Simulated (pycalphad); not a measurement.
All values are pycalphad results on the COST 507 light-alloy database (1999) (1 atm), not direct measurements. These are 1990s assessments: newer ones move some temperatures and phases. Phase fractions are per mole of atoms.

Question: Give the equilibrium state of Ta-1.316Ti (wt.%) at 3200 K.

Answer: liquid, fraction 0.722, with 1.6 Ti wt.%; bcc, fraction 0.278, with 0.63 Ti wt.%.
